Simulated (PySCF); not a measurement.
Computed with B3LYP-D3(BJ)/def2-TZVP // PBE-D3(BJ)/def2-SVP in PySCF 2.14.0. Isolated molecules, 0 K electronic values unless said otherwise. One relaxed conformer stands for a flexible species; it need not be the lowest. B3LYP has the VWN-RPA correlation part, as in Gaussian. 

Reference species: [Sc(N(CH3)2)3] (neutral, multiplicity 1).

```
Item                                       Value
----------------------------------------  ------
charge on the central atom (meta-Löwdin)  1.14 e
coordination number                            9
```

Changed species: [Sc(Br)3] (3 of 3 N(CH3)2 replaced by Br; the reference has 0 of 3 N(CH3)2 replaced by Br).

Give the shifts of the charge on the central atom (meta-Löwdin) and coordination number.

the charge on the central atom (meta-Löwdin) rises by 0.09 e, to 1.23 e; the coordination number falls by 6, to 3.
